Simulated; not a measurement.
BN (monolayer of hexagonal BN), cut as armchair ribbon, 0.25 nm wide, H-ended edges; geometry relaxed with PBE. The relaxation kept the symmetry of its start, so a lower minimum of less symmetry isn't excluded. With PBE the gap on the k-mesh of the run is 4.61 eV. k-points: Γ-centred 1×1×6 mesh; occupations: Fermi-Dirac, 0.020 eV; spin polarisation not allowed. Scalar-relativistic, no spin-orbit coupling.

Q: What gap does the program with HSE06 give on the same geometry and mesh?

A: 5.97 eV, wider by 1.36 eV.
